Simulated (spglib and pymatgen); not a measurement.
Space group P4/mbm (No. 127); a = b = 6.746 Å, c = 3.521 Å, α = β = γ = 90.00°

| atom | site | symmetry | x | y | z |
|---|---|---|---|---|---|
| Nb | 2a | 4/m.. | 0.0000 | 0.0000 | 0.0000 |
| Nb | 4h | m.2m | 0.1714 | 0.3286 | 0.5000 |
| Si | 4g | m.2m | 0.3727 | 0.1273 | 0.0000 |

### Question
Which lines does a powder of this crystal give with Cu Kα radiation (λ = 1.54184 Å)?

### Answer
Simulated powder pattern, Cu Kα, λ = 1.54184 Å (kinematic, ideal powder, no thermal factors, no anomalous dispersion; the 30 strongest lines at most, above 1 %, up to 2θ = 90°):

| 2θ (°) | d (Å) | I/Imax (%) | hkl |
|---|---|---|---|
| 18.60 | 4.770 | 2.8 | (110) |
| 29.61 | 3.017 | 32 | (210) |
| 31.58 | 2.833 | 34 | (111) |
| 36.90 | 2.436 | 72 | (201) |
| 37.72 | 2.385 | 20 | (220) |
| 39.33 | 2.291 | 100 | (211) |
| 42.37 | 2.133 | 57 | (310) |
| 48.67 | 1.871 | 2.2 | (320) |
| 51.93 | 1.761 | 20 | (002) |
| 56.23 | 1.636 | 12 | (410) |
| 58.01 | 1.590 | 3.7 | (330) |
| 60.91 | 1.521 | 5.3 | (401) |
| 60.92 | 1.521 | 8.1 | (212) |
| 61.47 | 1.508 | 7.6 | (420) |
| 62.61 | 1.484 | 18 | (411) |
| 64.28 | 1.449 | 22 | (331) |
| 65.95 | 1.417 | 7.5 | (222) |
| 69.18 | 1.358 | 26 | (312) |
| 77.00 | 1.238 | 13 | (511) |
| 80.07 | 1.199 | 8.6 | (412) |
| 80.56 | 1.192 | 3.0 | (440) |
| 81.57 | 1.180 | 10.0 | (521) |
| 81.58 | 1.180 | 2.8 | (332) |
| 83.58 | 1.157 | 5.9 | (530) |
| 84.60 | 1.145 | 6.3 | (422) |
| 85.12 | 1.140 | 2.0 | (113) |
| 86.09 | 1.129 | 2.4 | (441) |
| 86.58 | 1.124 | 6.5 | (600) |
| 88.12 | 1.109 | 6.0 | (203) |
| 89.62 | 1.094 | 9.6 | (213) |

The structure is the DFT-relaxed one (GGA, GGA+U or r2SCAN) of Materials Project entry mp-1078996. Worked out with spglib and pymatgen to 0.01 Å.
